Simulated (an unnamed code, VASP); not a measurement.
# Cross-check of ZnSi2S (Si/ZnS(110) superlattice, 5 + 5 layers, a = 5.351 A) between VASP and the unnamed code, part 2 of 2

Wanted: the spread between two codes on one cell, functional and k mesh. The cell is taken from a series of runs on this material, whose earlier steps may have relaxed, scaled, displaced or heated it; both programs get it as it stands.

VASP 6.6.1 and the unnamed code.

So far: Set-up; the unnamed code: single point, LDA; VASP: single point, LDA.

**3. VASP: single point, LDA (continued)**

Level of this step: LDA; plane waves and PAW (Si, Zn, S) (VASP).

Numbers of over 12 decimals in the logs are rounded to 6 here.

Parts of OUTCAR (step 3):

```text
ion  position               nearest neighbor table
   1  0.000  0.000  0.000-   2 2.32   2 2.32  20 2.32   4 2.32
   2  0.250  0.500  0.000-   1 2.32   1 2.32  15 2.32   3 2.32
   3  0.500  0.500  0.100-   4 2.32   4 2.32   6 2.32   2 2.32
   4  0.750  0.000  0.100-   3 2.32   3 2.32   5 2.32   1 2.32
   5  0.000  0.000  0.200-   6 2.32   6 2.32   8 2.32   4 2.32
   6  0.250  0.500  0.200-   5 2.32   5 2.32   7 2.32   3 2.32
   7  0.500  0.500  0.300-   8 2.32   8 2.32   6 2.32  10 2.32
   8  0.750  0.000  0.300-   7 2.32   7 2.32   5 2.32   9 2.32
   9  0.000  0.000  0.400-  10 2.32  10 2.32  16 2.32   8 2.32
  10  0.250  0.500  0.400-   9 2.32   9 2.32  11 2.32   7 2.32
  11  0.500  0.500  0.500-  16 2.32  16 2.32  17 2.32  10 2.32
  12  0.000  0.000  0.600-  17 2.32  17 2.32  18 2.32  16 2.32
  13  0.500  0.500  0.700-  18 2.32  18 2.32  19 2.32  17 2.32
  14  0.000  0.000  0.800-  19 2.32  19 2.32  18 2.32  20 2.32
  15  0.500  0.500  0.900-  20 2.32  20 2.32   2 2.32  19 2.32
  16  0.750  0.000  0.500-  11 2.32  11 2.32  12 2.32   9 2.32
  17  0.250  0.500  0.600-  12 2.32  12 2.32  13 2.32  11 2.32
  18  0.750  0.000  0.700-  13 2.32  13 2.32  14 2.32  12 2.32
  19  0.250  0.500  0.800-  14 2.32  14 2.32  13 2.32  15 2.32
  20  0.750  0.000  0.900-  15 2.32  15 2.32   1 2.32  14 2.32

  LATTYP: Found a simple orthorhombic cell.
 ALAT       =     3.7837283861
 B/A-ratio  =     1.4142135624
 C/A-ratio  =     5.0000000000

 Subroutine GETGRP returns: Found  4 space group operations
 (whereof  2 operations were pure point group operations)

The static configuration has the point symmetry C_1h.
 The point group associated with its full space group is C_2v.

 Found     20 irreducible k-points:

   k-points           NKPTS =     20   k-points in BZ     NKDIM =     20   number of bands    NBANDS=     85

   dimension x,y,z NGX =    36 NGY =   28 NGZ =  126
   dimension x,y,z NGXF=    72 NGYF=   56 NGZF=  252

   ENCUT  =  400.0 eV  29.40 Ry    5.42 a.u.   8.73  6.17 30.85*2*pi/ulx,y,z

   NELECT =     130.0000    total number of electrons

 k-points in reciprocal lattice and weights: Automatic mesh
   0.00000000  0.00000000  0.00000000       0.021
   0.16666667  0.00000000  0.00000000       0.042
   0.33333333  0.00000000  0.00000000       0.042
   0.50000000  0.00000000  0.00000000       0.021
   0.00000000  0.12500000  0.00000000       0.042
   0.16666667  0.12500000  0.00000000       0.083
   0.33333333  0.12500000  0.00000000       0.083
   0.50000000  0.12500000  0.00000000       0.042
   0.00000000  0.25000000  0.00000000       0.042
[...]
0.33333333  0.50000000  0.00000000       0.042
   0.50000000  0.50000000  0.00000000       0.021

 average (electrostatic) potential at core
       1 -86.3402       2 -85.4091       3 -85.7454       4 -85.7853       5 -85.8704
       6 -85.6652       7 -85.7454       8 -85.7853       9 -86.3402      10 -85.4091
      11 -35.7517      12 -35.9478      13 -35.8506      14 -35.9477      15 -35.7516
      16 -88.0139      17 -87.5457      18 -87.6714      19 -87.5456      20 -88.0138

 E-fermi :   5.1676

 k-point     1 :       0.0000    0.0000    0.0000
  band No.  band energies     occupation
    ...
     61       3.8184      2.00000
     62       4.4490      2.00000
     63       4.6860      2.00000
     64       4.7541      2.00000
     65       4.7899      2.00000
     66       5.5755      0.00000
     67       5.7916      0.00000
     68       6.1481      0.00000
     69       6.3933      0.00000
     70       6.8903      0.00000
    ...

 k-point     2 :       0.1667    0.0000    0.0000
  band No.  band energies     occupation
    ...
     61       3.7611      2.00000
     62       4.2611      2.00000
     63       4.2860      2.00000
     64       4.4182      2.00000
     65       4.7143      2.00000
     66       5.6190      0.00000
     67       6.0684      0.00000
     68       6.2538      0.00000
     69       6.5435      0.00000
     70       6.9263      0.00000
    ...

 k-point     3 :       0.3333    0.0000    0.0000
  band No.  band energies     occupation
    ...
     61       3.6728      2.00000
     62       3.7241      2.00000
     63       3.8502      2.00000
     64       4.0966      2.00000
     65       4.3301      2.00000
     66       5.7361      0.00000
     67       6.3639      0.00000
     68       6.4171      0.00000
     69       6.6781      0.00000
     70       6.7936      0.00000
    ...

  Total        0.4719905      1.8074431      0.2115725      0.0000000      0.0000000      0.0000000
  in kB        1.9742354      7.5601490      0.8849627      0.0000000      0.0000000      0.0000000
  external PRESSURE =       3.4731157 kB  Pullay stress =       0.0000000 kB

  energy-cutoff  :      400.00
  volume of cell :      383.04
      direct lattice vectors                 reciprocal lattice vectors
     5.351000000  0.000000000  0.000000000     0.186880957  0.000000000  0.000000000
     0.000000000  3.783728386  0.000000000     0.000000000  0.264289584  0.000000000
     0.000000000  0.000000000 18.918641931     0.000000000  0.000000000  0.052857917

 POSITION                                       TOTAL-FORCE (eV/Angst)
 -----------------------------------------------------------------------------------
      0.00000      0.00000      0.00000        -0.183284      0.000000     -0.139498
      1.33775      1.89186      0.00000        -0.111977      0.000000     -0.473193
      2.67550      1.89186      1.89186        -0.325623      0.000000      0.179443
      4.01325      0.00000      1.89186        -0.368948      0.000000     -0.290030
      0.00000      0.00000      3.78373         0.252802      0.000000      0.000000
      1.33775      1.89186      3.78373         0.163951      0.000000      0.000000
      2.67550      1.89186      5.67559        -0.325623      0.000000     -0.179443
      4.01325      0.00000      5.67559        -0.368948      0.000000      0.290030
      0.00000      0.00000      7.56746        -0.183284      0.000000      0.139498
      1.33775      1.89186      7.56746        -0.111977      0.000000      0.473193
      2.67550      1.89186      9.45932        -0.314837      0.000000     -0.163795
      0.00000      0.00000     11.35119         0.207296      0.000000      0.045508
      2.67550      1.89186     13.24305        -0.151720      0.000000      0.000000
      0.00000      0.00000     15.13491         0.207296      0.000000     -0.045508
      2.67550      1.89186     17.02678        -0.314837      0.000000      0.163795
      4.01325      0.00000      9.45932         0.816347      0.000000     -0.193710
      1.33775      1.89186     11.35119         0.152325      0.000000      0.246658
      4.01325      0.00000     13.24305        -0.007632      0.000000      0.000000
      1.33775      1.89186     15.13491         0.152325      0.000000     -0.246658
      4.01325      0.00000     17.02678         0.816347      0.000000      0.193710
 -----------------------------------------------------------------------------------
    total drift:                                0.000202      0.000000      0.000216

  FREE ENERGIE OF THE ION-ELECTRON SYSTEM (eV)
  ---------------------------------------------------
  free  energy   TOTEN  =       -99.1137500744 eV

  energy  without entropy=      -99.1137500741  energy(sigma->0) =      -99.11375007

 total charge
# of ion       s       p       d       tot
------------------------------------------
    1        0.765   0.900   0.000   1.664
    2        0.763   0.987   0.000   1.749
    3        0.759   0.972   0.000   1.731
    4        0.761   0.978   0.000   1.739
    5        0.759   0.973   0.000   1.732
    6        0.760   0.980   0.000   1.740
    7        0.759   0.972   0.000   1.731
    8        0.761   0.978   0.000   1.739
    9        0.765   0.900   0.000   1.664
   10        0.763   0.987   0.000   1.749
   11        0.600   0.552   9.772  10.924
   12        0.544   0.512   9.799  10.856
   13        0.544   0.515   9.800  10.859
   14        0.544   0.512   9.799  10.856
   15        0.600   0.552   9.772  10.924
   16        1.323   2.407   0.000   3.730
   17        1.315   2.426   0.000   3.741
   18        1.314   2.425   0.000   3.739
   19        1.315   2.426   0.000   3.741
   20        1.323   2.407   0.000   3.730
--------------------------------------------------
tot         17.036  24.361  48.944  90.340

[... 3 further parts left out ...]
```

The run ends at a pressure of 0.35 GPa, with forces up to 0.84 eV/Å.

**4. Differences**

Known differences besides the potentials themselves: the cutoff is 420 eV in the unnamed code and 400 eV in VASP; VASP's log shows a relativistic correction to its local exchange, the unnamed code's none. Total energies have different zeros and are not compared.

Compared:

| quantity | unnamed code | VASP | difference |
| --- | --- | --- | --- |
| gap on the k mesh (eV) | 0.756 | 0.755 | 0.000 |

A gap on the mesh is an upper bound, since the band edges may lie between its points.

**5. Summary of results**

| Quantity | Value |
| --- | --- |
| difference in gap on the k mesh (single point, LDA) | 2.5e-4 eV |

The difference in gap on the k mesh is 2.5e-4 eV (single point, LDA), within the 0.08 eV picked in this series as the mark of a large difference. How closely two codes agree says nothing of how well the functional describes the real material.

[Lines on the potential files, build, host, timing and source positions are cut from VASP's logs without a mark.]

[Logs are printed without paths, hosts, clocks, repeated set-up lines and the standing remarks that a program may print on its own settings, such as how far it seeks lower states.]

[Hosts, paths, dates, database ids (printed as entryN), source tags and the programs' standing remarks are cut or masked in the printed files.]

[VASP runs that did not converge can be left out without a line of their own.]
